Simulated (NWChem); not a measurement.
# C3H4N2; SMILES C/C=N/C#N

Computed with NWChem. The geometry was optimised at PBE0/def2-SVP.

For level PBE0/def2-TZVP:

```yaml
orbital gap (eV): 6.19
```

Estimate the same quantities for level PW6B95/def2-TZVP.


- orbital gap (eV): 6.39
